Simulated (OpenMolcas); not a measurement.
**Spin-orbit levels of [TiF5]3-**

[TiF5]3-, a model complex in vacuum: square pyramidal, basal bonds 100° from the apical one, Ti–F 2.13 Å; shape imposed, not necessarily the one it adopts.

Levels from state-averaged CASSCF(2,5) on the 3d orbitals, ANO-RCC-VDZP, scalar-relativistic DKH2, RICD integrals (OpenMolcas 26.06), with spin-orbit coupling by RASSI and atomic mean-field integrals over 45 states.

```
E (cm⁻¹)  states    spin-free parts
--------  ------  -----------------
0.0            1  3A2 84 %, 3E 16 %
27.9           2  3A2 87 %, 3E 13 %
265            1            3E 99 %
280            1           3E 100 %
349            1           3E 100 %
350            2  3E 87 %, 3A2 13 %
416            1  3E 84 %, 3A2 16 %
2030           2          3B2 100 %
2040           1           3B2 99 %
6350           1           3E 100 %
6360           1           3E 100 %
6420           2           3E 100 %
6470           1           3E 100 %
6470           1           3E 100 %
9800           1          1B2 100 %
11690          1          1B1 100 %
12450          2   3B1 97 %, 1E 3 %
12460          1          3B1 100 %
12740          2   1E 97 %, 3B1 3 %
13900          1          1A1 100 %
```

Ligand-to-metal charge-transfer configurations lie outside the minimal active space. All energies are vertical, at one fixed geometry that need not be a minimum. CASSCF on this space leaves out dynamic correlation. Anions stand alone here, with no counter-ions or solvent. Where B1 and B2 labels occur, x and y lie along in-plane bonds.
